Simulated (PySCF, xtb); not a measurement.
Ga(H)2(F)(HOMe) (CH₆FGaO), SMILES CO.[F][GaH2] (of its parts, which are bonded in the computed structure), neutral, multiplicity 1.

GFN2-xTB in xtb at its own geometry gives an orbital gap of 7.19 eV and a dipole moment of 4.93 D.

The structure is a stationary point at TPSSh-D3(BJ)/def2-SVP. The structure was generated by enumeration; whether it is a known compound was not checked.

### Question
What does B3LYP/def2-TZVP (PySCF) give? (An estimate is asked for; the answer gives what the named calculation found.)

### Answer
gap 7.38 eV (levels -7.88 and -0.49 eV), dipole 4.01 D.
